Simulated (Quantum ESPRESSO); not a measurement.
## K$_{2}$LiScCl$_{6}$ (Fm-3m) under strain

```
K2LiScCl6
1.0
    0.00000     5.06300     5.06300
    5.06300     0.00000     5.06300
    5.06300     5.06300     0.00000
K Li Sc Cl
2 1 1 6
Cartesian
  7.59450   7.59450   7.59450
  2.53150   2.53150   2.53150
  5.06300   5.06300   5.06300
  0.00000   0.00000   0.00000
  2.49209   5.06300   5.06300
  7.63391   5.06300   5.06300
  5.06300   2.49209   5.06300
  5.06300   7.63391   5.06300
  5.06300   5.06300   2.49209
  5.06300   5.06300   7.63391
```
The cell was made here from a computed Materials Project entry: atoms relaxed in the unchanged cell (PBE without dispersion, pw.x of a modified build of Quantum ESPRESSO, symmetry kept). The parent is K2LiScCl6 in Fm-3m; whether this form has been observed was not checked. Stability against distortions was not tested. The run has no spin polarisation.

The last row's change in full: strained by +2 % along the cube axis and by -1 % across it, atoms relaxed (PBE, pw.x of Quantum ESPRESSO); the other rows go along the same path.

Method: field gradients by the PAW reconstruction of the field gradient on a scalar-relativistic PBE ground state (Quantum ESPRESSO, JTH datasets), 25 Ha, k-mesh 4×4×4 through Γ. Values are those of the named site's first atom. Cores are frozen. Against all-electron runs on small test molecules, this scheme's |Vzz| missed by +10 % on K, +6 % on Li, −11 % on Sc, −3 to −9 % on Cl. The structure is static (0 K, no zero-point motion).

| axial strain (%) | Vzz Li (a.u.) | Vzz Sc (a.u.) | Vzz Cl1 (a.u.) | Vzz Cl2 (a.u.) |
|---|---|---|---|---|
| -2 | -0.005 | -0.031 | 0.608 | 0.624 |
| 0 | 0.000 | 0.000 | 0.615 | 0.615 |
| +2 | 0.005 | 0.028 | 0.619 | 0.600 |

As single numbers, gradients under 0.02 a.u. lie near what cutoff and mesh leave (some 0.003 a.u. in our sweeps); these rows share cutoff and mesh counts, so their differences are steadier.
